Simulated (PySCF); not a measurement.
Gas-phase reaction: ZrCl4.H2O + H2O = ZrCl2(OH)2 + H2 + Cl2

Computed with PySCF and rigid-rotor harmonic-oscillator thermochemistry at 1 bar. † marks an energy on the PBE0/def2-TZVP geometry and frequencies; other levels use their own. All species are closed-shell singlets. B3LYP is the form with VWN-RPA correlation. Zr: scalar-relativistic def2 core potential, no spin-orbit coupling. Adducts (ZrCl4.H2O) have no counterpoise correction, and HF, PBE, BLYP, B3LYP and PBE0 lack dispersion. ZrCl4.H2O, ZrCl2(OH)2: computed as isolated molecules; such fragments, hydroxides, amides, oligomers or adducts are transient or little studied in the gas. The harmonic model lacks anharmonicity and excited electronic states, which grow with temperature; levels with a mode under 35 cm⁻¹ are left out. Soft modes under 120 cm⁻¹ make the harmonic entropy rough for ZrCl4.H2O, ZrCl2(OH)2.

```
level               ΔE electronic, kJ  ΔH°(298 K), kJ  ΔS°(298 K), J/K  ΔG°(2500 K), kJ
------------------  -----------------  --------------  ---------------  ---------------
B3LYP/def2-TZVP†                  269             239              114              -64
HF/def2-TZVP†                     303             273              114              -30
PBE0/def2-QZVP†                   302             272              114              -31
PBE0/def2-TZVP                    295             266              114              -38
r2SCAN/def2-TZVP†                 300             270              114              -33
LDA/def2-TZVP†                    307             277              114              -26
ωB97M-V/def2-TZVP†                296             266              114              -38
```
ΔH° is lowest at B3LYP/def2-TZVP† and highest at LDA/def2-TZVP†. No reference value is set beside these.
